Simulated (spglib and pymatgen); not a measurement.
Simulated powder pattern, Cu Kα, λ = 1.54184 Å (kinematic, ideal powder, no thermal factors, no anomalous dispersion; the 14 strongest lines at most, above 1 %, up to 2θ = 90°):

```json
[
 {"2θ (°)": "18.75", "I/Imax (%)": "66"},
 {"2θ (°)": "28.52", "I/Imax (%)": "23"},
 {"2θ (°)": "30.15", "I/Imax (%)": "81"},
 {"2θ (°)": "37.19", "I/Imax (%)": "84"},
 {"2θ (°)": "37.21", "I/Imax (%)": "100"},
 {"2θ (°)": "39.30", "I/Imax (%)": "68"},
 {"2θ (°)": "40.11", "I/Imax (%)": "23"},
 {"2θ (°)": "44.52", "I/Imax (%)": "79"},
 {"2θ (°)": "45.13", "I/Imax (%)": "29"},
 {"2θ (°)": "45.21", "I/Imax (%)": "57"},
 {"2θ (°)": "47.63", "I/Imax (%)": "30"},
 {"2θ (°)": "47.84", "I/Imax (%)": "56"},
 {"2θ (°)": "67.93", "I/Imax (%)": "32"},
 {"2θ (°)": "73.69", "I/Imax (%)": "37"}
]
```

Question: Which structure gives this pattern?
A) DyTiSi, P4/nmm, origin choice 1 (No. 129), a = b = 4.0107 Å, c = 7.6686 Å, α = β = γ = 90.00°
B) TbSi3Rh, I4mm (No. 107), a = b = 4.1586 Å, c = 9.7558 Å, α = β = γ = 90.00°
C) ErTiSi, P4/nmm, origin choice 1 (No. 129), a = b = 3.9901 Å, c = 7.5665 Å, α = β = γ = 90.00°
D) TiSiRh, Pnma (No. 62), a = 6.2628 Å, b = 3.8029 Å, c = 7.2265 Å, α = β = γ = 90.00°

Answer: D, TiSiRh, Pnma (No. 62), a = 6.2628 Å, b = 3.8029 Å, c = 7.2265 Å, α = β = γ = 90.00°

Other candidates: DyTiSi, DFT-relaxed, Materials Project mp-20954; ErTiSi, DFT-relaxed, Materials Project mp-20918; TbSi3Rh, DFT-relaxed, Materials Project mp-1068827.

Coordinates from mp-672645 of the Materials Project (computed, not measured). Analysis: spglib and pymatgen, 0.01 Å.
